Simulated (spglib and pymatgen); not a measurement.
Space group Pmn2₁ (No. 31); a = 7.7214 Å, b = 5.5001 Å, c = 5.4538 Å, α = β = γ = 90.00°

```csv
atom,site,symmetry,x,y,z
Ca,2a,m..,0.0000,0.2089,0.4901
Pr,2a,m..,0.0000,0.7136,0.0090
Mn,4b,1,0.2496,0.2487,0.0003
O,2a,m..,0.5000,0.2331,0.0723
O,4b,1,0.2891,0.0314,0.7190
O,4b,1,0.2083,0.4662,0.2841
O,2a,m..,0.0000,0.2644,0.9219
```

The cell is strained by +2 % along [010]; perpendicular directions and fractional coordinates are kept.

Task: Give the symmetry of the changed crystal and its independent sites.

Result: Orthorhombic, point group mm2 (order 4, from 4), Pearson symbol oP20. Geometry alone; nothing is said of energy. Sites in one of the equivalent settings:

Space group Pmn2₁ (No. 31); a = 7.7214 Å, b = 5.6101 Å, c = 5.4538 Å, α = β = γ = 90.00°

```csv
atom,site,symmetry,x,y,z
Ca,2a,m..,0.0000,0.2089,0.4901
Pr,2a,m..,0.0000,0.7136,0.0090
Mn,4b,1,0.2496,0.2487,0.0003
O,2a,m..,0.5000,0.2331,0.0723
O,4b,1,0.2891,0.0314,0.7190
O,4b,1,0.2083,0.4662,0.2841
O,2a,m..,0.0000,0.2644,0.9219
```

Structure: Materials Project mp-40630, relaxed with DFT. Analysis: spglib and pymatgen, 0.01 Å.
